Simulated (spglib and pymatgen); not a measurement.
Simulated powder pattern, Co Kα, λ = 1.79026 Å (kinematic, ideal powder, no thermal factors, no anomalous dispersion; the 14 strongest lines at most, above 1 %, up to 2θ = 90°):

```
2θ (°)  I/Imax (%)
------  ----------
11.46          100
19.54           52
23.12           12
25.51           25
30.51           39
30.77           17
31.85           31
39.62           20
39.67           15
39.72           18
40.33           11
40.48           26
43.83           15
66.55           12
```

### Question
To which candidate does the pattern belong?
(A) Na2ScPCO7, P2₁/m (No. 11), a = 5.1890 Å, b = 6.6715 Å, c = 9.0022 Å, α = γ = 90.00°, β = 90.03°
(B) Na2AlPCO7, P2₁/m (No. 11), a = 5.1717 Å, b = 6.4036 Å, c = 8.8870 Å, α = γ = 90.00°, β = 91.78°
(C) Na2GaPCO7, P2₁/m (No. 11), a = 5.1752 Å, b = 6.5256 Å, c = 8.9643 Å, α = γ = 90.00°, β = 90.47°
(D) Na2BiPCO7, P2₁/m (No. 11), a = 5.2462 Å, b = 6.8949 Å, c = 9.3407 Å, α = γ = 90.00°, β = 91.22°

### Answer
C, Na2GaPCO7, P2₁/m (No. 11), a = 5.1752 Å, b = 6.5256 Å, c = 8.9643 Å, α = γ = 90.00°, β = 90.47°

Other candidates: Na2AlPCO7, DFT-relaxed, Materials Project mp-768146; Na2ScPCO7, DFT-relaxed, Materials Project mp-767518; Na2BiPCO7, DFT-relaxed, Materials Project mp-768140.

Coordinates from mp-768120 of the Materials Project (computed, not measured). Worked out with spglib and pymatgen to 0.01 Å.
